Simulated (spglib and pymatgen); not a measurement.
```yaml
crystal:
  lattice:
    - [4.29565, 0.00000, 0.00000]
    - [-2.14782, 3.72014, 0.00000]
    - [0.00000, 0.00000, 4.46342]
  atoms:
    - { symbol: Eu, position: [0.00000, 0.00000, 0.00000] }
    - { symbol: Zn, position: [0.33333, 0.66667, 0.50000] }
    - { symbol: Ge, position: [0.66667, 0.33333, 0.50000] }
```

Q: Convert this structure to an XYZ file.

A: 
```xyz
3
Lattice="4.2956 0.0000 0.0000 -2.1478 3.7201 0.0000 0.0000 0.0000 4.4634" Properties=species:S:1:pos:R:3 pbc="T T T"
Eu     0.0000     0.0000     0.0000
Zn     0.0000     2.4801     2.2317
Ge     2.1478     1.2400     2.2317
```

The structure is the DFT-relaxed one (GGA, GGA+U or r2SCAN) of Materials Project entry mp-1009504. Analysis: spglib and pymatgen, 0.01 Å.
